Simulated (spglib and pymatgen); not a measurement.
Simulated powder pattern, Fe Kα, λ = 1.93735 Å (kinematic, ideal powder, no thermal factors, no anomalous dispersion; the 14 strongest lines at most, above 1 %, up to 2θ = 90°):

```tsv
2θ (°)	I/Imax (%)
24.17	24
36.04	42
36.63	34
37.67	64
38.18	39
38.95	100
40.08	44
41.30	29
41.91	77
45.72	24
47.58	40
55.89	71
58.27	29
59.54	31
```

Task: Which structure gives this pattern?
A. As2Se3, P2₁/c (No. 14), a = 4.4907 Å, b = 10.3767 Å, c = 12.8293 Å, α = γ = 90.00°, β = 110.03°
B. GeSe2, Fdd2 (No. 43), a = 12.3291 Å, b = 24.0320 Å, c = 7.9416 Å, α = β = γ = 90.00°
C. In6Se7, P2₁ (No. 4), a = 9.6200 Å, b = 4.1343 Å, c = 18.0277 Å, α = γ = 90.00°, β = 100.91°
D. Sb2Se3, Pnma (No. 62), a = 12.3621 Å, b = 4.0016 Å, c = 11.7136 Å, α = β = γ = 90.00°

Result: C, In6Se7, P2₁ (No. 4), a = 9.6200 Å, b = 4.1343 Å, c = 18.0277 Å, α = γ = 90.00°, β = 100.91°

Other candidates: GeSe2, DFT-relaxed, Materials Project mp-1190257; Sb2Se3, DFT-relaxed, Materials Project mp-2160; As2Se3, DFT-relaxed, Materials Project mp-909.

Coordinates from mp-567596 of the Materials Project (computed, not measured). Analysis: spglib and pymatgen, 0.01 Å.
